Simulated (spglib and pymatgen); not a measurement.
Space group Ama2 (No. 40); a = 7.435 Å, b = 18.046 Å, c = 5.405 Å, α = β = γ = 90.00°

| atom | site | symmetry | x | y | z |
|---|---|---|---|---|---|
| K | 4b | m.. | 0.2500 | 0.1822 | 0.7358 |
| V | 4b | m.. | 0.2500 | 0.3907 | 0.4778 |
| Cu | 4a | ..2 | 0.0000 | 0.0000 | 0.9945 |
| Cu | 4b | m.. | 0.7500 | 0.1077 | 0.4773 |
| S | 8c | 1 | 0.5083 | 0.1090 | 0.2121 |
| S | 4b | m.. | 0.2500 | 0.2934 | 0.2429 |
| S | 4b | m.. | 0.2500 | 0.4926 | 0.2431 |

### Question
List the spots of the zero-order Laue zone for the beam along [010].

### Answer
one of each Friedel pair, out to 0.65 1/Å (kinematic intensities, thin crystal, no double diffraction; above 0.5 % of the strongest):

```csv
hkl,g (1/Å),d (Å),I (%)
200,0.269,3.717,25
002,0.370,2.702,7.1
202,0.457,2.186,2.4
2 0 -2,0.457,2.186,2.4
400,0.538,1.859,100
402,0.653,1.531,0.8
4 0 -2,0.653,1.531,0.8
```

Coordinates from mp-6376 of the Materials Project (computed, not measured). (spglib and pymatgen; tolerance 0.01 Å.)
